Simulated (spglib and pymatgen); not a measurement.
```cif
data_PrPt5
_chemical_formula_sum 'Pr1 Pt5'
_space_group_name_H-M_alt 'P6/mmm'
_space_group_IT_number 191
_space_group_name_Hall '-P 6 2'
_cell_length_a 5.40389
_cell_length_b 5.40389
_cell_length_c 4.40081
_cell_angle_alpha 90.000
_cell_angle_beta 90.000
_cell_angle_gamma 120.000
loop_
_atom_site_label
_atom_site_type_symbol
_atom_site_symmetry_multiplicity
_atom_site_Wyckoff_symbol
_atom_site_fract_x
_atom_site_fract_y
_atom_site_fract_z
_atom_site_occupancy
Pr1 Pr 1 a 0.00000 0.00000 0.00000 1
Pt1 Pt 2 c 0.33333 0.66667 0.00000 1
Pt2 Pt 3 g 0.50000 0.50000 0.50000 1
```

Task: What layers does a cut along (101) meet, and what is the surface unit cell?

Result: Surface mesh 5.404 Å × 6.969 Å, angle 112.8°, area 34.71 Å². The stacking repeats (up to a lateral shift) every 3.206 Å. Layers (atoms within 0.1 Å grouped), per mesh:

```tsv
layer	height (Å)	atoms	gap to next (Å)
1	0.00	Pt	0.53
2	0.53	Pt	0.53
3	1.07	Pt	1.07
4	2.14	Pt2 Pr	1.07
```

Coordinates from mp-1037 of the Materials Project (computed, not measured). Worked out with spglib and pymatgen to 0.01 Å.
